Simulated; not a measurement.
Several starts with the same atoms were relaxed. Al(Me)2(NH3). Multiplicity 2 throughout.

Atoms are numbered as in this geometry, which each start damages in one way:

```xyz
13

Al     0.6505     0.1442     0.8455
C      1.3644     1.0063    -0.8644
H      2.2596     0.4975    -1.2402
H      1.6661     2.0434    -0.6906
H      0.6587     1.0418    -1.7042
C     -1.2864     0.5489     1.3480
H     -1.9102    -0.3373     1.5151
H     -1.8113     1.1616     0.6031
H     -1.3299     1.1229     2.2791
N      0.0287    -1.6211    -0.3527
H     -0.6560    -1.2229    -0.9888
H     -0.4165    -2.3756     0.1583
H      0.7822    -2.0098    -0.9082
```
Charge 0, spin multiplicity 2.

Calculation: PBE0/def2-TZVP, unrestricted.

```json
[
 {"": "A", "start": "all coordinates scaled by 1.25", "first stationary point": "minimum", "final structure": "same bonds", "point group": "Cs", "ΔE (kcal/mol)": "0.0"},
 {"": "B", "start": "every atom displaced at random, sigma 0.10 A", "first stationary point": "minimum", "final structure": "same bonds", "point group": "Cs", "ΔE (kcal/mol)": "0.0"},
 {"": "C", "start": "positions of C6 and N10 exchanged", "first stationary point": "minimum", "final structure": "same bonds", "point group": "Cs", "ΔE (kcal/mol)": "0.0"},
 {"": "D", "start": "bond C6-H7 stretched by 0.5 A", "first stationary point": "minimum", "final structure": "same bonds", "point group": "Cs", "ΔE (kcal/mol)": "0.0"},
 {"": "E", "start": "all coordinates scaled by 0.88", "first stationary point": "minimum", "final structure": "same bonds", "point group": "Cs", "ΔE (kcal/mol)": "0.0"},
 {"": "F", "start": "positions of Al1 and C2 exchanged", "first stationary point": "minimum", "final structure": "lost Al–C, Al–N, C–H, C–H …; formed Al–H, Al–H, Al–H, C–C … (bonds: 1 Al–C, 3 Al–H, 1 C–C, 3 C–H, 1 C–N, 3 H–N)", "point group": "Cs", "ΔE (kcal/mol)": "69.7"},
 {"": "G", "start": "every atom displaced at random, sigma 0.20 A", "first stationary point": "minimum", "final structure": "same bonds", "point group": "Cs", "ΔE (kcal/mol)": "0.0"}
]
```

ΔE is the electronic energy of the final structure above the lowest one found. Bonds are judged by distance (1.2 times the sum of covalent radii, 1.32 for bridging hydrogen, 1.5 where pieces are held stiffly; atoms across a flat four-ring of two O, N, S or halogen bridges, and doubly bridged s-block atoms, are not joined). A few starts can't show that the lowest structure is among them.
